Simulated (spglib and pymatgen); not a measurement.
# Ba₂FeBiS₅ in Pnma

```cif
data_Ba8Bi4Fe4S20
_chemical_formula_sum 'Ba8 Fe4 Bi4 S20'
_space_group_name_H-M_alt 'Pnma'
_space_group_IT_number 62
_space_group_name_Hall '-P 2ac 2n'
_cell_length_a 12.26451
_cell_length_b 8.98038
_cell_length_c 8.95241
_cell_angle_alpha 90.000
_cell_angle_beta 90.000
_cell_angle_gamma 90.000
loop_
_atom_site_label
_atom_site_type_symbol
_atom_site_symmetry_multiplicity
_atom_site_Wyckoff_symbol
_atom_site_fract_x
_atom_site_fract_y
_atom_site_fract_z
_atom_site_occupancy
Ba1 Ba 8 d 0.32272 0.00896 0.38321 1
Fe1 Fe 4 c 0.09479 0.25000 0.17199 1
Bi1 Bi 4 c 0.01696 0.25000 0.53173 1
S1 S 8 d 0.05532 0.04736 0.31768 1
S2 S 4 c 0.21451 0.25000 0.62655 1
S3 S 4 c 0.27348 0.25000 0.11699 1
S4 S 4 c 0.00420 0.75000 0.03396 1
```

Decompose the zone-centre vibrations into irreducible representations and say which are IR or Raman active.

Point group mmm, 36 atoms in the primitive cell, 108 modes. Γ = 16Ag + 11B1g + 16B2g + 11B3g + 11Au + 16B1u + 11B2u + 16B3u. Acoustic: B1u + B2u + B3u. IR active: 15B1u + 10B2u + 15B3u. Raman active: 16Ag + 11B1g + 16B2g + 11B3g. Silent: 11Au. (Labels as in phonopy's character tables, standard setting.)

Structure: Materials Project mp-1202506, relaxed with DFT. By spglib and pymatgen, symprec 0.01 Å.
